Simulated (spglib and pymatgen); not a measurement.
Given:

```xyz
28
Lattice="12.8725 0.0000 0.0000 0.0000 4.1262 0.0000 0.0000 0.0000 13.5212" Properties=species:S:1:pos:R:3 pbc="T T T"
Nd     9.1385     1.0316     1.8609
Nd     3.7341     3.0947    11.6603
Nd    10.1703     3.0947     8.6215
Nd     2.7022     1.0316     4.8997
Nd     7.3464     1.0316     4.9815
Nd     5.5262     3.0947     8.5397
Nd    11.9624     3.0947    11.7421
Nd     0.9101     1.0316     1.7791
Nd     6.9607     1.0316    11.4644
Nd     5.9118     3.0947     2.0568
Nd    12.3481     3.0947     4.7038
Nd     0.5244     1.0316     8.8174
Se     9.9649     1.0316    10.9461
Se     2.9076     3.0947     2.5751
Se     9.3439     3.0947     4.1855
Se     3.5286     1.0316     9.3357
Se     1.1785     1.0316    12.0690
Se    11.6940     3.0947     1.4522
Se     5.2578     3.0947     5.3084
Se     7.6147     1.0316     8.2128
Se    11.1750     1.0316     6.8117
Se     1.6975     3.0947     6.7095
Se     8.1338     3.0947     0.0511
Se     4.7388     1.0316    13.4701
N      6.9774     1.0316     2.7455
N      5.8951     3.0947    10.7757
N     12.3314     3.0947     9.5061
N      0.5412     1.0316     4.0151
```

Task: Find the space group, the conventional cell and the occupied Wyckoff positions.

Result: Orthorhombic, point group mmm, Pearson symbol oP28; the primitive cell holds 28 atoms. Sites, in one of the equivalent choices of origin:

Space group Pnma (No. 62); a = 12.873 Å, b = 4.126 Å, c = 13.521 Å, α = 90.00°, β = 90.00°, γ = 90.00°

```csv
atom,site,symmetry,x,y,z
Nd,4c,.m.,0.2099,0.2500,0.3624
Nd,4c,.m.,0.0707,0.2500,0.1316
Nd,4c,.m.,0.0407,0.2500,0.6521
Se,4c,.m.,0.2259,0.7500,0.1905
Se,4c,.m.,0.0916,0.2500,0.8926
Se,4c,.m.,0.1319,0.7500,0.4962
N,4c,.m.,0.0420,0.2500,0.2970
```

Structure: Materials Project mp-1209975, relaxed with DFT. By spglib and pymatgen, symprec 0.01 Å.
